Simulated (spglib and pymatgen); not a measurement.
# Er(GeRu)$_{2}$: a form to analyse

```
CELL_PARAMETERS angstrom
     -2.11409     2.11409     4.87425
      2.11409    -2.11409     4.87425
      2.11409     2.11409    -4.87425
ATOMIC_POSITIONS crystal
  Er 0.00000 0.00000 0.00000
  Ge 0.37003 0.37003 0.00000
  Ge 0.62997 0.62997 0.00000
  Ru 0.25000 0.75000 0.50000
  Ru 0.75000 0.25000 0.50000
```

**Question.** Compute the reciprocal basis b1, b2, b3 (a_i·b_j = 2π δ_ij).

**Answer.** rows in 1/Å:
```
0.0000  1.4860  0.6445
1.4860  0.0000  0.6445
1.4860  1.4860  0.0000
```

Zone volume 2.847 Å⁻³.

**Question.** Reduce the Γ-centred 8×8×8 Monkhorst–Pack mesh by symmetry and time reversal: how many points are left?

**Answer.** 59 of 512.

Coordinates from mp-571296 of the Materials Project (computed, not measured). (spglib and pymatgen; tolerance 0.01 Å.)
